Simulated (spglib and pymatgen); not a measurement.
## Al₃Ir: one structure

The cell below is in an arbitrary setting: basis, origin, orientation and order of atoms are not standard.

```xyz
8
Lattice="4.2701 0.0000 -7.7408 2.1351 3.6980 0.0000 2.1351 -3.6980 0.0000" Properties=species:S:1:pos:R:3 pbc="T T T"
Al     4.7456    -2.6228    -4.6908
Al     4.7456     2.3079    -6.0076
Al     4.7456    -0.1574    -7.2444
Al     4.7456    -0.1574    -2.1372
Al     2.6106     1.0753    -0.8204
Al     4.7456     2.3079    -3.3741
Ir     2.6105    -1.3901    -0.8204
Ir     4.7456    -0.1574    -4.6908
```

**Question.** What is the symmetry of this crystal? Give space group, standard cell and sites.

**Answer.** Hexagonal, point group 6/mmm, Pearson symbol hP8; the primitive cell holds 8 atoms. Sites, in one of the equivalent choices of origin:

Space group P6₃/mmc (No. 194); a = b = 4.2701 Å, c = 7.7408 Å, α = β = 90.00°, γ = 120.00°

```tsv
atom	site	symmetry	x	y	z
Al	2b	-6m2	0.0000	0.0000	0.2500
Al	4f	3m.	0.6667	0.3333	0.0799
Ir	2c	-6m2	0.3333	0.6667	0.2500
```

Structure: Materials Project mp-2294, relaxed with DFT. Worked out with spglib and pymatgen to 0.01 Å.
